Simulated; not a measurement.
**Bands, cutoff and cost in G0W0 for MoSi2N4/MoSi2N4 (MoSi2N4 type bilayer)**

Wanted: a G0W0 gap for MoSi2N4/MoSi2N4 (MoSi2N4 type bilayer) that is converged in bands and cutoff, or an estimate of the limit.

Calculated with an electronic-structure code; G0W0 on PBE, plane waves, PAW; PAW set soft_1.

## (1) The starting structure

The cell holds 14 atoms: 2 Mo, 8 N and 4 Si. Cell: a = 2.893 Å, b = 2.893 Å, c = 57.900 Å, α = 90.0°, β = 90.0°, γ = 120.0°. Regions: layer 1 (MoSi2N4), 7 atoms (1 Mo, 4 N and 2 Si); layer 2 (MoSi2N4), 7 atoms (1 Mo, 4 N and 2 Si). Vacuum lies along c.

Coordinates:

```cif
data_structure
_symmetry_space_group_name_H-M 'P 1'
_symmetry_Int_Tables_number 1
_cell_length_a 2.8930
_cell_length_b 2.8930
_cell_length_c 57.9000
_cell_angle_alpha 90.000
_cell_angle_beta 90.000
_cell_angle_gamma 120.000
_cell_volume 419.68
loop_
_atom_site_label
_atom_site_type_symbol
_atom_site_fract_x
_atom_site_fract_y
_atom_site_fract_z
_atom_site_occupancy
Mo1 Mo 0.00000 0.00000 0.41072 1
N2 N 0.33333 0.66667 0.43219 1
N3 N 0.33333 0.66667 0.38924 1
Si4 Si 0.33333 0.66667 0.46222 1
Si5 Si 0.33333 0.66667 0.35919 1
N6 N 0.66667 0.33333 0.47101 1
N7 N 0.66667 0.33333 0.35037 1
Mo8 Mo 0.33333 0.66667 0.58928 1
N9 N 0.00000 0.00000 0.61076 1
N10 N 0.00000 0.00000 0.56781 1
Si11 Si 0.00000 0.00000 0.64081 1
Si12 Si 0.00000 0.00000 0.53778 1
N13 N 0.66667 0.33333 0.64963 1
N14 N 0.66667 0.33333 0.52899 1
```

The structure was relaxed with PBE-D3(BJ). The runs that relaxed it are not among those shown. The Coulomb interaction is cut off across the vacuum.

## (2) 156 empty bands, screening to 30 eV

G0W0 replaces the xc potential by the self-energy, built once from these orbitals. Only a window of levels is corrected, while the sums run over the empty bands that the input names. This step takes PAW set soft_1 files.

Contents of input.yaml:

```yaml
crystal:
  lattice:
    - [2.8930289679, 0.0, 0.0]
    - [-1.4465144839, 2.5054365801, 0.0]
    - [0.0, 0.0, 57.9]
  atoms:
    - { symbol: Mo, position: [0.0, 0.0, 0.4107182548] }
    - { symbol: "N", position: [0.3333333333, 0.6666666667, 0.4321850599] }
    - { symbol: "N", position: [0.3333333333, 0.6666666667, 0.3892432908] }
    - { symbol: Si, position: [0.3333333333, 0.6666666667, 0.4622225449] }
    - { symbol: Si, position: [0.3333333333, 0.6666666667, 0.3591929791] }
    - { symbol: "N", position: [0.6666666667, 0.3333333333, 0.4710100508] }
    - { symbol: "N", position: [0.6666666667, 0.3333333333, 0.3503666239] }
    - { symbol: Mo, position: [0.3333333333, 0.6666666667, 0.5892817452] }
    - { symbol: "N", position: [0.0, 0.0, 0.6107567092] }
    - { symbol: "N", position: [0.0, 0.0, 0.5678149401] }
    - { symbol: Si, position: [0.0, 0.0, 0.6408070209] }
    - { symbol: Si, position: [0.0, 0.0, 0.5377774551] }
    - { symbol: "N", position: [0.6666666667, 0.3333333333, 0.6496333761] }
    - { symbol: "N", position: [0.6666666667, 0.3333333333, 0.5289899492] }
  periodic: [true, true, false]
kpoints:
  mp_grid: { grid: [6, 6, 1] }
hamiltonian:
  xc: pbe
  pseudopotentials: { kind: paw, paw: { folder: soft_1 } }
scf:
  occupations: { method: fixed }
gw:
  n_empty_bands: 156
  ecut_chi: 30
  qp_bands: [v4, c4]
  qp_kpoints: band_edges
  screening: { model: contour_deformation }
```

Run with:

```sh
$ dft run input.yaml --threads 8 --pin off --max-ram 17510MiB --backend cpu --events-out ev --progress --plain --runs-dir out
```

Numbers of over 12 decimals in the logs are rounded to 6 here.

What it wrote:

```text
Engine: dft, aarch64-unknown-linux-gnu
Pseudopotentials: kind: paw
Pseudopotential: Mo, paw, valence charge 14, recommended cutoff 420 eV (normal), soft_1/Mo.paw
Pseudopotential: N, paw, valence charge 5, recommended cutoff 420 eV (normal), soft_1/N.paw
Pseudopotential: Si, paw, valence charge 4, recommended cutoff 420 eV (normal), soft_1/Si.paw
Functional definition: PBE
  parameter kappa = 0.804
  parameter beta = 0.066725
  exchange = pbe_x(kappa = kappa, mu = beta*pi^2/3)
  correlation = pbe_c(beta = beta)
Crystal: 14 atoms, lattice volume = 419.677 Å³
Basis set: ecut = 420 eV, 8173 PW (Γ)
Bands: 56, of which v1, the nominal top of the filled ones, is band 42 counted from 1 (41 counted from 0)
Symmetry: 12 space group operations
Space group: P-3m1 (ITA 164), of the structure as read, at distance tolerance 7.5e-5 Å
k-points: 7 of 36
Non-local potential: Mo, projectors of the file, l = 0: 3, l = 1: 2, l = 2: 2, l = 3: 1
Non-local potential: N, projectors of the file, l = 0: 2, l = 1: 2, l = 2: 1
Non-local potential: Si, projectors of the file, l = 0: 2, l = 1: 2, l = 2: 1
PAW form: soft (Blöchl's): semilocal exchange-correlation on the pseudo side does not see the compensation charge
PAW one-centre angular grid: Mo, 590 points (default); XC on 64 Gauss nodes
PAW one-centre angular grid: N, 110 points (default); XC on 64 Gauss nodes
PAW one-centre angular grid: Si, 110 points (default); XC on 64 Gauss nodes
Initial density: superposition of atomic densities (neutral atoms: chi_scale 0, normalization atom)
Initial wavefunctions: pseudopotential atomic-orbital guess
Functional: x = pbe(κ = 0.804, μ = 0.219515), c = pbe(β = 0.066725)
SCF iter   1: F=—  HF=-15559.686668 eV  |F-HF|=—  |Δ(HF+E_count)|=         —  Δρ=1.21e-1  dr2=7.32e1  ethr=3.10e-3  ⟨swp⟩=7.3  Hψ=2258  notcnv=0  defer=80
preconditioner: auto → Resta (q_TF=auto, 2.087 Å⁻¹)  ε∞=2.2  [insulator: Δε(μ)=1.965 eV  Ē_g=13.769 eV  n_scr=38 (ndim 8)  ℏωp=14.9 eV  f_vac=0.639  ε∞_Penn≈2.2  vacuum switching on, ρ_ref=1.4e-2 e/Å³]
SCF iter   2: F=—  HF=-15544.726637 eV  |F-HF|=—  |Δ(HF+E_count)|=    1.50e1  Δρ=7.08e-2  dr2=3.18e1  ethr=3.10e-3  ⟨swp⟩=6.1  Hψ=1561  notcnv=0  defer=74
SCF iter   3: F=—  HF=-15540.696044 eV  |F-HF|=—  |Δ(HF+E_count)|=    4.03e0  Δρ=2.58e-2  dr2=3.06e0  ethr=3.10e-3  ⟨swp⟩=4.7  Hψ=1014  notcnv=0  defer=79
SCF iter   4: F=—  HF=-15540.164488 eV  |F-HF|=—  |Δ(HF+E_count)|=   5.32e-1  Δρ=1.14e-2  dr2=3.19e-1  ethr=3.10e-3  ⟨swp⟩=3.0  Hψ=669  notcnv=0  defer=78
SCF iter   5: F=—  HF=-15540.202513 eV  |F-HF|=—  |Δ(HF+E_count)|=   3.80e-2  Δρ=4.76e-3  dr2=1.37e-1  ethr=3.80e-4  ⟨swp⟩=3.0  Hψ=759  notcnv=0  defer=80
SCF iter   6: F=—  HF=-15540.182213 eV  |F-HF|=—  |Δ(HF+E_count)|=   2.03e-2  Δρ=2.24e-3  dr2=3.20e-2  ethr=1.63e-4  ⟨swp⟩=2.9  Hψ=612  notcnv=0  defer=82
SCF iter   7: F=—  HF=-15540.183197 eV  |F-HF|=—  |Δ(HF+E_count)|=   9.83e-4  Δρ=1.24e-3  dr2=3.08e-2  ethr=3.82e-5  ⟨swp⟩=3.4  Hψ=825  notcnv=0  defer=83
SCF iter   8: F=—  HF=-15540.179598 eV  |F-HF|=—  |Δ(HF+E_count)|=   3.60e-3  Δρ=3.65e-4  dr2=1.12e-3  ethr=3.67e-5  ⟨swp⟩=3.0  Hψ=539  notcnv=0  defer=82
SCF iter   9: F=—  HF=-15540.179789 eV  |F-HF|=—  |Δ(HF+E_count)|=   1.92e-4  Δρ=1.29e-4  dr2=1.44e-4  ethr=1.33e-6  ⟨swp⟩=3.3  Hψ=838  notcnv=0  defer=82
SCF iter  10: F=—  HF=-15540.179782 eV  |F-HF|=—  |Δ(HF+E_count)|=   7.74e-6  Δρ=5.06e-5  dr2=1.60e-5  ethr=1.72e-7  ⟨swp⟩=3.4  Hψ=755  notcnv=0  defer=82
SCF iter  11: F=—  HF=-15540.179780 eV  |F-HF|=—  |Δ(HF+E_count)|=   1.91e-6  Δρ=2.48e-5  dr2=3.00e-6  ethr=1.91e-8  ⟨swp⟩=3.6  Hψ=797  notcnv=0  defer=82
SCF iter  12: F=—  HF=-15540.179779 eV  |F-HF|=—  |Δ(HF+E_count)|=   4.17e-7  Δρ=9.82e-6  dr2=4.49e-7  ethr=3.57e-9  ⟨swp⟩=3.4  Hψ=723  notcnv=0  defer=82
SCF iter  13: F=-15540.179779 eV  HF=-15540.179779 eV  |F-HF|=3.99e-8  |Δ(HF+E_count)|=   3.98e-8  Δρ=3.58e-6  dr2=5.49e-8  ethr=1.19e-10  ⟨swp⟩=26.0  Hψ=2909  notcnv=0
SCF 1 converged in 13 iterations: F = -15540.179779 eV  dr2 = 5.49e-8
  greatest PAW one-centre occupation: 0.999 electrons in one spin orbital (limit 2), on the Mo atom at site 7 (counted from 0), in its partial waves of l = 0
NSCF: frozen V_eff on 7 k-points
G₀W₀ screening: q 1/7
[... further progress lines ...]
SCF converged after 13 iterations
Free energy (F): -15540.179779 eV
Harris-Foulkes:  -15540.179779 eV  (|F-HF|=3.99e-8)
Internal energy: -15540.179779 eV  (E = F + TS)
E sigma→0 (E₀):  -15540.179779 eV
Fermi energy:    -5.346860 eV
--- Per-component energies (eV) ---
  E_band       = -1629.501589
  E_kinetic    = 2075.266208
  E_local      = -708143.310364  (includes V_loc(G=0)·N_el)
  E_nonlocal   = 656.480923
  E_hartree    = 352758.276844
  E_xc         = -1064.069211
  E_vxc        = -1247.012163  (∫ρ·V_xc dr)
  E_paw        = -9494.516665  (= ΣΔE_a)
  E_vpaw       = -487.484722  (= ΣTr[D̂ρ^β])
  E_aug_tail   = 0.007246  (compensation charges beyond the density's cutoff)
  E_ewald      = 347671.685239
  E_smearing   = -0.000000  (= −TS)
  E_closure    = -0.000000  (closes the sum)
  Σ components = -15540.179779   (vs F -15540.179779, Δ=0.00e0)
--- Band table (eV; the first three rows and the last of 7) ---
  k-point 0: bands = [... 38 lower, -7.8446, -7.5420, -5.4104, -5.3469, -2.5620, -2.5620, -2.5619, -2.5619, ... 10 higher]
  k-point 1: bands = [... 38 lower, -7.6307, -7.4710, -5.9814, -5.9709, -2.7470, -2.6763, -2.6380, -2.6376, ... 10 higher]
  k-point 2: bands = [... 38 lower, -7.6475, -7.4257, -6.6404, -6.6014, -2.5333, -2.5326, -2.5039, -2.4741, ... 10 higher]
  k-point 6: bands = [... 38 lower, -7.6647, -7.4881, -5.7115, -5.6872, -3.5983, -3.5983, -1.2827, -1.2827, ... 10 higher]
  ° read free of the cell's end (the report's vacuum.weakly_bound_levels)
--- G₀W₀: contour deformation, 6 samples at zero and on the imaginary axis and 2 off it, 36 q-points, 156 empty bands' worth ---
  eigenvalues of the whole cell's RPA ε∞ on this k-mesh (on a slab, of 1 + 4πα/V) = 1.2648, 3.8789, 3.8789; static W/v taken at q = 0 is 0.352504
  bands read: the sum over 198 bands ends inside a degenerate multiplet in 1 slot, whose members it reads at an even weight; the widest, k=0: bands 198 to 199 (counted from 1) at 1/2 each
  gw.qp_kpoints: band_edges: 6 of 7 stored k-points solved, in 1 pass; an edge of the gap read off the rows below is read off those points alone
    valence top: of the k-points left out ik 4 came nearest to being solved in a further pass, in band 41 (counted from 1, as in the quasiparticle table): it holds the edge there only if its correction is more favourable than any solved in that band by at least 1.242 eV; those differ by 0.303 eV
    conduction bottom: of the k-points left out ik 4 came nearest to being solved in a further pass, in band 43 (counted from 1, as in the quasiparticle table): it holds the edge there only if its correction is more favourable than any solved in that band by at least 0.549 eV; those differ by 0.489 eV
  `?` marks the rows in doubt; gw_qp.tsv's column doubts and the gw_qp event give each row's grounds
    ik  band        ε_KS         Σx   Σc(E_QP)       V_xc       Z   E_QP_lin       E_QP  E_QP is
     0    39     -7.8446   -21.0779     3.7804   -17.2037  0.7682    -7.9386    -7.9383  root
     0    40     -7.5420   -21.4263     3.7959   -17.5979  0.7718    -7.5745    -7.5745  root
     0    41     -5.4104   -20.9631     1.7411   -19.8712  0.7690    -4.7665    -4.7613  root
     0    42     -5.3469   -21.1037     1.7829   -19.9841  0.7697    -4.6888    -4.6836  root
     0    43     -2.5620   -15.2345    -3.4557   -20.2133  0.7636    -0.9557    -1.0390  root
     0    44     -2.5620   -15.2345    -3.4557   -20.2133  0.7636    -0.9557    -1.0390  root
     0    45     -2.5619   -15.2346    -3.4554   -20.2130  0.7636    -0.9555    -1.0388  root
     0    46     -2.5619   -15.2346    -3.4554   -20.2130  0.7636    -0.9555    -1.0388  root
     1    39     -7.6307   -21.5561     3.8096   -17.8260  0.7677    -7.5514    -7.5512  root
     1    40     -7.4710   -21.6631     3.8129   -17.9071  0.7701    -7.4141    -7.4141  root
     1    41     -5.9814   -20.9203     2.0544   -19.4709  0.7639    -5.3815    -5.3763  root
     1    42     -5.9709   -20.9222     2.0578   -19.4677  0.7642    -5.3727    -5.3675  root
     1    43     -2.7470   -14.6130    -3.4595   -19.4760  0.7720    -1.2854    -1.3435  root
     1    44     -2.6763   -14.8673    -3.4538   -19.7583  0.7696    -1.1730    -1.2392  root
     1    45     -2.6380   -15.4763    -3.5205   -20.5294  0.7639    -1.0219    -1.1054  root
     1    46     -2.6376   -15.4775    -3.5206   -20.5308  0.7638    -1.0213    -1.1049  root
     2    39     -7.6475   -21.1812     3.8177   -17.2816  0.7669    -7.7295    -7.7294  root
     2    40     -7.4257   -21.4432     3.8025   -17.5994  0.7700    -7.4670    -7.4670  root
     2    41     -6.6404   -20.2683     2.2159   -18.5296  0.7615    -6.1670    -6.1632  root
     2    42     -6.6014   -20.3863     2.2681   -18.5908  0.7623    -6.1325    -6.1288  root
     2    43     -2.5333   -16.3003    -3.9235   -21.8200  0.7593    -0.8326    -0.9372  root ?
     2    44     -2.5326   -16.3025    -3.9237   -21.8224  0.7593    -0.8316    -0.9364  root ?
     2    45     -2.5039   -14.4850    -3.7245   -19.6442  0.7680    -0.9997    -1.0693  root
     2    46     -2.4741   -14.5673    -3.7171   -19.7305  0.7670    -0.9553    -1.0281  root
     3    39     -7.3434   -21.7517     3.6664   -18.4755  0.7614    -6.9560    -6.9532  root
     3    40     -7.1883   -21.5890     3.8670   -17.6414  0.7722    -7.2690    -7.2688  root
[...]
5    43     -2.7954   -16.8650    -3.4447   -21.8492  0.7596    -1.1702    -1.2558  root
     5    44     -2.7861   -16.9205    -3.4451   -21.9094  0.7592    -1.1550    -1.2424  root
     5    45     -1.6578   -16.4464    -4.5008   -22.5305  0.7442     0.0489    -0.0745  root ?
     5    46     -1.6489   -16.3840    -4.4959   -22.4604  0.7444     0.0548    -0.0685  root ?
     6    39     -7.6647   -21.0143     3.6763   -17.1524  0.7667    -7.8511    -7.8504  root
     6    40     -7.4881   -21.1669     3.6317   -17.4174  0.7712    -7.6061    -7.6058  root
     6    41     -5.7115   -20.8791     1.6482   -19.9756  0.7714    -4.9731    -4.9667  root
     6    42     -5.6872   -20.9592     1.6939   -20.0069  0.7717    -4.9518    -4.9455  root
     6    43     -3.5983   -17.2279    -2.8385   -21.5651  0.7651    -2.0319    -2.0997  root
     6    44     -3.5983   -17.2279    -2.8385   -21.5651  0.7651    -2.0319    -2.0997  root
     6    45     -1.2827   -16.0424    -4.6648   -22.2315  0.7403     0.3573     0.2416  root ?
     6    46     -1.2827   -16.0424    -4.6648   -22.2315  0.7403     0.3573     0.2416  root ?
```

Wall time 42 s (8 threads of Arm Neoverse V2, shared host); peak memory 2.1 GiB; 5.2 min of CPU time.

Reading the cycles: dr2 is the Hartree energy of the density residual (eV), the measure of convergence; HF is the Harris–Foulkes estimate of the energy, which meets the free energy F at convergence.

This step gave:

```
bands summed                                 : 198
plane waves in the screening matrix          : 189
q-points in the mesh                         : 36
G0W0 gap on the mesh                         : 2.584 eV
k of the valence top                         : 0, 0, 0
k of the conduction bottom                   : 0.3333, 0.3333, 0
starting gap on the mesh                     : 1.749 eV
Z at the valence top                         : 0.7697
Z at the conduction bottom                   : 0.7651
least direct G0W0 gap on the computed points : 2.846 eV
```

The gap on the mesh goes from 1.75 eV to 2.58 eV, a correction of +0.84 eV. Between the two edge states, bare exchange in place of the xc potential would open the gap by 5.46 eV, and correlation takes back 4.62 eV.

## (3) 388 empty bands, screening to 55 eV

Bands and screening cutoff are moved together, since each hides the error of the other.

Changes to input.yaml since step 2:

```diff
@@ -28,5 +28,6 @@
   occupations: { method: fixed }
+  convergence: { dr2_threshold: 1.0e-10 }
 gw:
-  n_empty_bands: 156
-  ecut_chi: 30
+  n_empty_bands: 388
+  ecut_chi: 55.0
   qp_bands: [v4, c4]
```

What it wrote:

```text
[...]
Crystal: 14 atoms, lattice volume = 419.677 Å³
Basis set: ecut = 420 eV, 8173 PW (Γ)
Bands: 56, of which v1, the nominal top of the filled ones, is band 42 counted from 1 (41 counted from 0)
[... 1 set-up line left out ...]
[...]
k-points: 7 of 36
[...]
SCF iter   1: F=—  HF=-15559.686668 eV  |F-HF|=—  |Δ(HF+E_count)|=         —  Δρ=1.21e-1  dr2=7.32e1  ethr=3.10e-3  ⟨swp⟩=7.3  Hψ=2258  notcnv=0  defer=80
[...]
SCF iter  17: F=-15540.179779 eV  HF=-15540.179779 eV  |F-HF|=8.19e-10  |Δ(HF+E_count)|=  6.31e-10  Δρ=5.42e-8  dr2=3.12e-11  ethr=1.00e-12  ⟨swp⟩=3.0  Hψ=1028  notcnv=0
SCF 1 converged in 17 iterations: F = -15540.179779 eV  dr2 = 3.12e-11
[...]
NSCF: frozen V_eff on 7 k-points
G₀W₀ screening: q 1/7
[... further progress lines ...]
SCF converged after 17 iterations
Free energy (F): -15540.179779 eV
[...]
Internal energy: -15540.179779 eV  (E = F + TS)
E sigma→0 (E₀):  -15540.179779 eV
Fermi energy:    -5.346910 eV
[...]
--- Band table (eV; the first three rows and the last of 7) ---
  k-point 0: bands = [... 38 lower, -7.8447, -7.5421, -5.4105, -5.3469, -2.5621, -2.5621, -2.5620, -2.5620, ... 10 higher]
  k-point 1: bands = [... 38 lower, -7.6308, -7.4711, -5.9814, -5.9709, -2.7470, -2.6764, -2.6381, -2.6376, ... 10 higher]
  k-point 2: bands = [... 38 lower, -7.6475, -7.4258, -6.6404, -6.6015, -2.5333, -2.5327, -2.5039, -2.4742, ... 10 higher]
  k-point 6: bands = [... 38 lower, -7.6648, -7.4882, -5.7115, -5.6872, -3.5984, -3.5984, -1.2827, -1.2827, ... 10 higher]
  ° read free of the cell's end (the report's vacuum.weakly_bound_levels)
[...]
0    39     -7.8447   -21.0780     3.6783   -17.2037  0.7593    -8.0414    -8.0406  root
     0    40     -7.5421   -21.4263     3.6856   -17.5979  0.7622    -7.6853    -7.6849  root
     0    41     -5.4105   -20.9631     1.3970   -19.8711  0.7611    -5.1066    -5.1055  root
     0    42     -5.3469   -21.1037     1.4409   -19.9841  0.7615    -5.0269    -5.0256  root
     0    43     -2.5621   -15.2345    -3.8088   -20.2133  0.7529    -1.3561    -1.3921  root
     0    44     -2.5621   -15.2345    -3.8088   -20.2133  0.7529    -1.3561    -1.3921  root
     0    45     -2.5620   -15.2346    -3.8084   -20.2130  0.7529    -1.3560    -1.3920  root
     0    46     -2.5620   -15.2346    -3.8084   -20.2130  0.7529    -1.3560    -1.3920  root
[...]
6    43     -3.5984   -17.2278    -3.2407   -21.5650  0.7565    -2.4766    -2.5019  root
     6    44     -3.5984   -17.2278    -3.2407   -21.5650  0.7565    -2.4766    -2.5019  root
     6    45     -1.2827   -16.0423    -5.0450   -22.2315  0.7320    -0.0857    -0.1386  root
     6    46     -1.2827   -16.0423    -5.0450   -22.2315  0.7320    -0.0857    -0.1386  root
```

Run time: 2 min. Hardware: 8 threads; peak memory 4.9 GiB.

This step gave:

```
bands summed                                 : 430
plane waves in the screening matrix          : 389
q-points in the mesh                         : 36
G0W0 gap on the mesh                         : 2.524 eV
k of the valence top                         : 0, 0, 0
k of the conduction bottom                   : 0.3333, 0.3333, 0
starting gap on the mesh                     : 1.749 eV
Z at the valence top                         : 0.7615
Z at the conduction bottom                   : 0.7565
least direct G0W0 gap on the computed points : 2.823 eV
```

Against the run with 6×6×1 mesh, 156 empty bands, screening to 30 eV, PAW set soft_1 files, the gap moves by −0.06 eV.

## (4) Convergence and cost

Times are wall times on 8 threads of Arm Neoverse V2, shared host, good to a factor of about two.

```tsv
mesh	files	frequency	bands summed	cutoff (eV)	start (eV)	G0W0 (eV)	time	host memory (GiB)
6×6×1	PAW set soft_1	contour deformation	198	30	1.749	2.584	42 s	2.1
6×6×1	PAW set soft_1	contour deformation	430	55	1.749	2.524	2 min	4.9
```

The parts of the quasiparticle energy at the two band edges (eV; QP = start + Σx + Σc − Vxc):

```tsv
run	edge	start	Σx	Σc	Vxc	Z	QP
198 bands	valence top	-5.35	-21.10	1.78	-19.98	0.77	-4.68
198 bands	conduction bottom	-3.60	-17.23	-2.84	-21.57	0.77	-2.10
430 bands	valence top	-5.35	-21.10	1.44	-19.98	0.76	-5.03
430 bands	conduction bottom	-3.60	-17.23	-3.24	-21.57	0.76	-2.50
```

## (5) Outcome

| Quantity | Value |
| --- | --- |
| 198 bands, 30 eV | 2.584 eV |
| 430 bands, 55 eV | 2.524 eV |
| estimated limit in bands and cutoff | 2.47 eV |
| mesh and start | 6×6×1, PBE |

In words: A line in one over the bands through the two rungs gives 2.47 eV, −0.05 eV from the top rung; with two points alone it is an unchecked estimate. The rungs stand 0.11 eV (198 bands) and 0.05 eV (430 bands) from it. From 198 to 430 bands the gap moves by −0.06 eV while the time grows 2.8-fold. Σc changes by −0.34 eV at the valence top and −0.40 eV at the conduction bottom, so the levels themselves move more than the gap between them. The mesh in the plane is coarse for a sheet; gap and any exciton binding can still move on denser ones. The many-body steps are scalar-relativistic: spin-orbit coupling is not in them.

[Paths, hosts, dates, memory and timing lines, banners, echoed tables and standing remarks are left out of the program output.]

[Logs are printed without paths, hosts, clocks, repeated set-up lines and the standing remarks that a program may print on its own settings, such as how far it seeks lower states.]

[Runs of the session that timed out or met a known fault of the program may be left out.]

[Cells called generated may have been cut or substituted from an entry of the Crystallography Open Database or the Materials Project.]

[Hosts, paths, dates, database ids (printed as entryN), source tags and the programs' standing remarks are cut or masked in the printed files.]
